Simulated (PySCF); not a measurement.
Gas-phase reaction: 2 CCl₃ + C₂H₄ → 3 CHCl₂ + CH

Energies from PySCF, thermal terms from the rigid-rotor harmonic-oscillator model, ideal gas at 1 bar. † marks an energy on the PBE0/def2-TZVP geometry and frequencies; other levels use their own. Open shells (unrestricted): CCl₃ (multiplicity 2), CHCl₂ (multiplicity 2), CH (multiplicity 2, electronic degeneracy 4); the rest are closed-shell singlets. Spin-orbit splitting is ignored; it lowers the true energy and changes the entropy of CH. B3LYP is the form with VWN-RPA correlation. CHCl₂: computed as isolated molecules; such fragments, hydroxides, amides, oligomers or adducts are transient or little studied in the gas. The harmonic model lacks anharmonicity and excited electronic states, which grow with temperature; levels with a mode under 35 cm⁻¹ are left out. Warning, spin contamination: CH (B3LYP/def2-TZVP†, M06-2X/def2-TZVP†, PBE0/def2-QZVP†, PBE0/def2-TZVP, r2SCAN/def2-TZVP†, ωB97X-V/def2-TZVP†).

ΔH° and ΔS° at 298 K: B3LYP/def2-TZVP† 639 kJ, 206 J/K; M06-2X/def2-TZVP† 666 kJ, 206 J/K; PBE0/def2-QZVP† 657 kJ, 206 J/K; PBE0/def2-TZVP 659 kJ, 206 J/K; r2SCAN/def2-TZVP† 651 kJ, 206 J/K; ωB97X-V/def2-TZVP† 656 kJ, 206 J/K.

**Question.** With the heat capacities included, give log10 K (1 bar) at 600, 1000, 1600, 1800, 2000 K from B3LYP/def2-TZVP†, M06-2X/def2-TZVP†, PBE0/def2-QZVP†, PBE0/def2-TZVP, r2SCAN/def2-TZVP†, ωB97X-V/def2-TZVP†.

**Answer.** 
```tsv
T (K)	B3LYP/def2-TZVP†	M06-2X/def2-TZVP†	PBE0/def2-QZVP†	PBE0/def2-TZVP	r2SCAN/def2-TZVP†	ωB97X-V/def2-TZVP†
600	-44.7	-47.1	-46.3	-46.5	-45.8	-46.2
1000	-22.4	-23.8	-23.3	-23.4	-23.0	-23.3
1600	-9.8	-10.7	-10.4	-10.5	-10.3	-10.4
1800	-7.5	-8.3	-8.1	-8.1	-7.9	-8.0
2000	-5.7	-6.4	-6.2	-6.2	-6.0	-6.1
```
